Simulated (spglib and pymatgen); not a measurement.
Film: La3Al, P6₃/mmc (No. 194), a = b = 7.2507 Å, c = 5.4577 Å, α = β = 90.00°, γ = 120.00°.

Substrate: AlN, P6₃mc (No. 186), a = b = 3.1286 Å, c = 5.0170 Å, α = β = 90.00°, γ = 120.00°; face (001).

Problem. Find a small coincidence cell for low-index faces of La3Al on AlN (001), and its misfit.

Solution. This is not unique; one that fits is lattice matching after Zur and McGill, cells up to 250 Å², about 3 % in length and 1 % in angle, strain as put on the film; geometry alone, chemistry at the interface ignored.

```csv
film face,film meshes,substrate meshes,area (Å²),side 1 (Å),side 2 (Å),angle (°),strain 1 (%),strain 2 (%)
(001),3,16,135.6,12.51,12.51,60.0,-0.4,-0.4
(100),3,14,118.7,5.42,21.90,90.0,-0.7,+0.7
(110),1,8,67.8,5.42,12.51,90.0,-0.7,-0.4
(101),4,28,237.3,14.34,16.55,90.0,-1.1,-0.5
```

AlN: Structure: Materials Project mp-661, relaxed with DFT.

Coordinates from mp-1084828 of the Materials Project (computed, not measured). Worked out with spglib and pymatgen to 0.01 Å.
